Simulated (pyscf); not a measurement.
A first-order saddle from PySCF, ωB97X-D3(BJ)/def2-SVP:

```xyz
12

Nb    -0.9760    -0.1098    -0.3222
O      0.7042     1.1015     0.5111
O     -0.2197    -1.6009    -0.0699
O     -0.5186     0.6783    -1.9931
O     -2.8209    -0.4672    -0.6116
H      1.5211     0.6325     0.7199
H      0.3242     0.8215    -2.4328
H     -3.3656    -1.2516    -0.5012
N     -1.3208     0.7164     1.6672
H     -0.0643     1.0987     1.3816
H     -2.0456     1.4251     1.7801
H     -1.4394     0.0352     2.4172
```
Charge 0, spin multiplicity 1.

Surface: singlet, charge 0. Lowest wavenumbers (cm⁻¹): 905i, 64, 127, 184, 204.

Task: Which two sides does it connect, and which bonds change?

Result: O=Nb(OH)(OH)–OH (SMILES [O]=[Nb]([OH])([OH])[OH]) + NH₃ (SMILES N) ⇌ H₂N–Nb(=O)(OH)–OH (SMILES [NH2][Nb](=[O])([OH])[OH]) + H₂O (SMILES O), a four-centre exchange read from left to right: Nb–O, H–N broken and N–Nb, H–O formed. At ωB97M-D3(BJ)/def2-TZVP it lies +0.51 eV from the left side and 0.00 eV from the right (each side as separated species at their lowest minima found). On the reactant side the descent ends in an adduct with a N–Nb contact, 0.71 eV under the separated species and 1.14 eV under the saddle at ωB97X-D3(BJ)/def2-TZVP. On the product side the descent ends in an adduct with a Nb–O contact, 0.37 eV under the separated species and 0.30 eV under the saddle at ωB97X-D3(BJ)/def2-TZVP. What is counted as formed (N–Nb) is already present as a longer contact in the reactant adduct; forming that adduct is a step of its own. What is counted as broken (Nb–O) persists as a longer contact in the product adduct; parting that adduct is a step of its own. One saddle was located; it need not be the lowest between these sides. Elements past Kr carry the def2 core potentials, without spin-orbit coupling.
